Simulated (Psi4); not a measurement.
CH₉As₃OSn, singlet, at a GFN2-xTB geometry (such geometries of metal compounds can be far from the true shape) (core potentials on Sn); PBE0/def2-TZVPP (Psi4).

Psi4 was given this input:
```
memory 2 GB

molecule mol {
0 1
C    -2.311551   -1.520003   -0.975931
O    -1.073276   -1.641643   -0.375939
Sn    0.094562   -0.009136    0.058890
As    0.142871    1.059976   -2.364809
As    2.066869   -1.536542    0.818128
As   -1.510101    1.102829    1.843393
H    -2.260795   -0.955272   -1.919531
H    -2.686383   -2.520266   -1.197073
H    -3.036712   -1.016058   -0.322774
H     1.172612    2.079898   -1.946786
H    -0.931496    2.057395   -2.006428
H     2.835979   -1.232118   -0.442212
H     2.777731   -0.368328    1.469882
H    -0.803931    2.434952    1.751719
H    -2.427693    1.563063    0.740301
}

set {
  basis def2-tzvpp
  reference rks
}

energy('pbe0')
print_variables()
```

Output, abridged:

```
   => Loading Basis Set <=

    Name: DEF2-TZVPP
    Role: ORBITAL
    Keyword: BASIS

    !!!  WARNING: ECP capability is in beta. Please check occupations closely.  !!!

         ---------------------------------------------------------
                                   SCF
               by Justin Turney, Rob Parrish, Andy Simmonett
                          and Daniel G. A. Smith
                              RKS Reference
         ---------------------------------------------------------

  ==> Geometry <==

    Molecular point group: c1
    Full point group: C1

    Geometry (in Angstrom), charge = 0, multiplicity = 1:

       Center              X                  Y                   Z               Mass
    ------------   -----------------  -----------------  -----------------  -----------------
         C           -2.346780020611    -1.528874334293    -0.996007070390    12.000000000000
         O           -1.108505020611    -1.650514334293    -0.396015070390    15.994914619570
         SN           0.059332979389    -0.018007334293     0.038813929610   119.902201630000
         AS           0.107641979389     1.051104665707    -2.384885070390    74.921594570000
         AS           2.031639979389    -1.545413334293     0.798051929610    74.921594570000
         AS          -1.545330020611     1.093957665707     1.823316929610    74.921594570000
         H           -2.296024020611    -0.964143334293    -1.939607070390     1.007825032230
         H           -2.721612020611    -2.529137334293    -1.217149070390     1.007825032230
         H           -3.071941020611    -1.024929334293    -0.342850070390     1.007825032230
         H            1.137382979389     2.071026665707    -1.966862070390     1.007825032230
         H           -0.966725020611     2.048523665707    -2.026504070390     1.007825032230
         H            2.800749979389    -1.240989334293    -0.462288070390     1.007825032230
         H            2.742501979389    -0.377199334293     1.449805929610     1.007825032230
         H           -0.839160020611     2.426080665707     1.731642929610     1.007825032230
         H           -2.462922020611     1.554191665707     0.720224929610     1.007825032230

  Running in c1 symmetry.

  Rotational constants: A =      0.01686  B =      0.01611  C =      0.01046 [cm^-1]
  Rotational constants: A =    505.33040  B =    482.82515  C =    313.68318 [MHz]
  Nuclear repulsion = 1314.697926601164909

  Charge       = 0
  Multiplicity = 1
  Electrons    = 144
  Nalpha       = 72
  Nbeta        = 72

  ==> Algorithm <==

  SCF Algorithm Type is DF.
  DIIS enabled.
  MOM disabled.
  Fractional occupation disabled.
  Guess Type is SAD.
  Energy threshold   = 1.00e-06
  Density threshold  = 1.00e-06
  Integral threshold = 1.00e-12

  ==> Primary Basis <==

  Basis Set: DEF2-TZVPP
    Blend: DEF2-TZVPP
    Number of shells: 140
    Number of basis functions: 382
    Number of Cartesian functions: 431
    Spherical Harmonics?: true
    Max angular momentum: 3

  Core potential: DEF2-TZVPP
    Number of shells: 4
    Number of ECP primitives: 18
    Number of ECP core electrons: 28
    Max angular momentum: 3

  ==> DFT Potential <==

   => LibXC <=

    Version 7.1.2
    S. Lehtola, C. Steigemann, M. J. T. Oliveira, and M. A. L. Marques,  SoftwareX 7, 1–5 (2018) (10.1016/j.softx.2017.11.002)

   => Composite Functional: PBE0 <=

    PBE0 Hyb-GGA Exchange-Correlation Functional

    C. Adamo and V. Barone,  J. Chem. Phys. 110, 6158 (1999) (10.1063/1.478522)
    M. Ernzerhof and G. E. Scuseria,  J. Chem. Phys. 110, 5029 (1999) (10.1063/1.478401)

    Deriv               =              1
    GGA                 =           TRUE
    Meta                =          FALSE

    Exchange Hybrid     =           TRUE
    MP2 Hybrid          =          FALSE

   => Exchange Functionals <=

    0.7500   Perdew, Burke & Ernzerhof

   => Exact (HF) Exchange <=

    0.2500               HF

   => Correlation Functionals <=

    1.0000   Perdew, Burke & Ernzerhof

   => LibXC Density Thresholds  <==

    XC_HYB_GGA_XC_PBEH:  1.00E-15

   => Molecular Quadrature <=

    Radial Scheme          =       TREUTLER
    Pruning Scheme         =           NONE
    Nuclear Scheme         =       TREUTLER

    Blocking Scheme        =         OCTREE
    BS radius alpha        =              1
    Pruning alpha          =              1
    Radial Points          =             75
    Spherical Points       =            302
    Total Points           =         320877
    Total Blocks           =           2428
    Max Points             =            256
    Max Functions          =            321
    Weights Tolerance      =       1.00E-15

   => Loading Basis Set <=

    Name: (DEF2-TZVPP AUX)
    Role: JKFIT
    Keyword: DF_BASIS_SCF

  ==> Integral Setup <==

  SCF_SUBTYPE=INCORE selected. In-core MEM_DF algorithm will be used.
  Using in-core AOs.

  ==> MemDFJK: Density-Fitted J/K Matrices <==

    J tasked:                   Yes
    K tasked:                   Yes
    wK tasked:                   No
    Algorithm:                 Core
    Schwarz Cutoff:           1E-12
    Mask sparsity (%):      16.7635
    Fitting Condition:        1E-10

   => Auxiliary Basis Set <=

  Basis Set: (DEF2-TZVPP AUX)
    Blend: DEF2-UNIVERSAL-JKFIT
    Number of shells: 330
    Number of basis functions: 1330
    Number of Cartesian functions: 1784
    Spherical Harmonics?: true
    Max angular momentum: 5

  Minimum eigenvalue in the overlap matrix is 5.3557659732E-04.
  Reciprocal condition number of the overlap matrix is 7.0595708202E-05.
    Using symmetric orthogonalization.

  ==> Pre-Iterations <==

  SCF Guess: Superposition of Atomic Densities via on-the-fly atomic UHF (no occupation information).

 WARNING: Atomic UHF is not converging! Try casting from a smaller basis or call Rob at CCMST.
   -------------------------
    Irrep   Nso     Nmo
   -------------------------
     A        382     382
   -------------------------
    Total     382     382
   -------------------------

  ==> Iterations <==

                           Total Energy        Delta E     RMS |[F,P]|

   @DF-RKS iter SAD: -7029.41459407890397   -7.02941e+03   0.00000e+00
   @DF-RKS iter   1: -7035.55591814897889   -6.14132e+00   1.28267e-02 DIIS/ADIIS
   @DF-RKS iter   2: -7029.74845686109529    5.80746e+00   1.90434e-02 DIIS/ADIIS
   @DF-RKS iter   3: -7039.11557788873233   -9.36712e+00   3.52306e-03 DIIS/ADIIS
   @DF-RKS iter   4: -7039.62451726627751   -5.08939e-01   1.87573e-03 DIIS/ADIIS
   @DF-RKS iter   5: -7039.81459030998667   -1.90073e-01   2.65818e-04 DIIS/ADIIS
   @DF-RKS iter   6: -7039.81752937977672   -2.93907e-03   1.57738e-04 DIIS/ADIIS
   @DF-RKS iter   7: -7039.81908939998721   -1.56002e-03   1.86334e-05 DIIS
   @DF-RKS iter   8: -7039.81910866394082   -1.92640e-05   5.47781e-06 DIIS
   @DF-RKS iter   9: -7039.81911062365907   -1.95972e-06   1.83062e-06 DIIS
   @DF-RKS iter  10: -7039.81911087361095   -2.49952e-07   5.58667e-07 DIIS
  Energy and wave function converged.

  ==> Post-Iterations <==

   Electrons on quadrature grid:
      Ntotal   =  144.0000642082 ; deviation = 6.421e-05

    Orbital Energies [Eh]
    ---------------------

    Doubly Occupied:

[...]
    Virtual:

[...]
     382A    113.627795

    Final Occupation by Irrep:
              A
    DOCC [    72 ]
    NA   [    72 ]
    NB   [    72 ]

  @DF-RKS Final Energy: -7039.81911087361095

   => Energetics <=

    Nuclear Repulsion Energy =           1314.6979266011649088
    One-Electron Energy =              -12507.4401394800624985
    Two-Electron Energy =                4367.2237806421735513
    DFT Exchange-Correlation Energy =    -214.3006786368879091
    Empirical Dispersion Energy =           0.0000000000000000
    VV10 Nonlocal Energy =                  0.0000000000000000
    Total Energy =                      -7039.8191108736109527

Computation Completed

Properties will be evaluated at   0.000000,   0.000000,   0.000000 [a0]

Properties computed using the SCF density matrix

 Multipole Moments:

 ------------------------------------------------------------------------------------
     Multipole            Electronic (a.u.)      Nuclear  (a.u.)        Total (a.u.)
 ------------------------------------------------------------------------------------

 L = 1.  Multiply by 2.5417464519 to convert [e a0] to [Debye]
 Dipole X            :         14.9634550          -14.5900651            0.3733899
 Dipole Y            :          2.7856622           -1.9306975            0.8549646
 Dipole Z            :          8.6385758           -8.5791263            0.0594495
 Magnitude           :                                                    0.9348362

 ------------------------------------------------------------------------------------

  Variable Map:
  ----------------------------------------------------------------------------
[...]
  Array Variable Map:
  ----------------------------------------------------------------------------
[...]
[...]
```
